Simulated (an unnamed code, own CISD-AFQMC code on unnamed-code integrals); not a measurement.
H2Al2F, SMILES `[F][Al-][AlH2]` (singlet; the order of the spin states depends on the level) (charge -1, multiplicity 1). This singlet lies 0.23 eV below the relaxed triplet at the level frozen-core CCSD(T)/aug-cc-pVTZ // PBE0-D3(BJ)/def2-TZVPD (unnamed code); other levels give the other order.

Cartesian coordinates (Å):
SMILES: [F][Al-][AlH2]
```xyz
5

F      2.9668     0.0265    -0.2931
Al     1.5108    -0.0339     0.5835
Al    -0.9071     0.0243    -0.4308
H     -1.7871     1.2921     0.1523
H     -1.7834    -1.3091    -0.0118
```
Charge -1, spin multiplicity 1.

Frozen-core correlation energies in aug-cc-pVDZ at a geometry from PBE0-D3(BJ)/def2-TZVPD, on an HF energy of -584.49777 Ha (<S^2> = 0.00, restricted and unstable towards unrestricted orbitals). Wave-function levels are from the unnamed code, the walk from an own CISD-AFQMC code on the unnamed code integrals (time step 0.005/Ha, trial state from CCSD amplitudes, largest double 0.09).

```csv
level,correlation energy (mHa)
MP2,-353.4
CCSD,-389.0
CCSD(T),-401.5
```

Question: What correlation energy does phaseless AFQMC give, and where does it lie among these levels?

Answer: -403.5 ± 0.4 mHa (one standard error). AFQMC minus each level: MP2 -50.1 mHa, CCSD -14.5 mHa, CCSD(T) -2.1 mHa.
